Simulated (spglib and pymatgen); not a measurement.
## CdH₂O₂: a form to analyse

```yaml
crystal:
  lattice:
    - [3.11882, -1.76919, 0.00000]
    - [3.11882, 1.76919, 0.00000]
    - [-0.42859, 0.00000, 4.78608]
  atoms:
    - { symbol: Cd, position: [0.02282, 0.97718, 0.00000] }
    - { symbol: H, position: [0.41090, 0.17408, 0.56952] }
    - { symbol: H, position: [0.82592, 0.58910, 0.43048] }
    - { symbol: O, position: [0.33486, 0.27836, 0.76405] }
    - { symbol: O, position: [0.72164, 0.66514, 0.23595] }
```

### Question
Write the same structure as an XYZ file.

### Answer

```xyz
5
Lattice="3.1188 -1.7692 0.0000 3.1188 1.7692 0.0000 -0.4286 0.0000 4.7861" Properties=species:S:1:pos:R:3 pbc="T T T"
Cd     3.1188     1.6884     0.0000
H      1.5804    -0.4190     2.7258
H      4.2287    -0.4190     2.0603
O      1.5851    -0.1000     3.6568
O      4.2240    -0.1000     1.1293
```

Structure: Materials Project mp-625565, relaxed with DFT. Analysis: spglib and pymatgen, 0.01 Å.
